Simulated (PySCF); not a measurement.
Gas-phase reaction: Sn(OH)₂ + 2 H₂O ⇌ SnH₂ + 4 OH

Computed with PySCF (xtb for GFN2) and rigid-rotor harmonic-oscillator thermochemistry at 1 bar. † marks an energy on the PBE0/def2-TZVP geometry and frequencies; other levels use their own. MP2 freezes the core. Open shells (unrestricted): OH (multiplicity 2); the rest are closed-shell singlets. GFN2 has no spin-polarisation term. Spin-orbit splitting is ignored; it lowers the true energy and changes the entropy of OH. Sn: scalar-relativistic def2 core potential, no spin-orbit coupling. Sn(OH)₂, SnH₂: computed as isolated molecules; such fragments, hydroxides, amides, oligomers or adducts are transient or little studied in the gas. MP2 isn't extrapolated to the basis-set limit.

```
level               ΔH°(298 K), kJ
------------------  --------------
BLYP/def2-TZVP†               1212
GFN2-xTB                      1614
MP2/def2-TZVPP†               1336
PBE0/def2-QZVP†                [?]
PBE0/def2-SVP†                 [?]
r2SCAN/def2-TZVP†             1203
LDA/def2-TZVP†                 [?]
ωB97X-V/def2-TZVP†             [?]
```

Problem. Fill in the missing entries.

Solution. 
- PBE0/def2-QZVP†, ΔH°(298 K), kJ: 1213
- PBE0/def2-SVP†, ΔH°(298 K), kJ: 1165
- LDA/def2-TZVP†, ΔH°(298 K), kJ: 1488
- ωB97X-V/def2-TZVP†, ΔH°(298 K), kJ: 1213
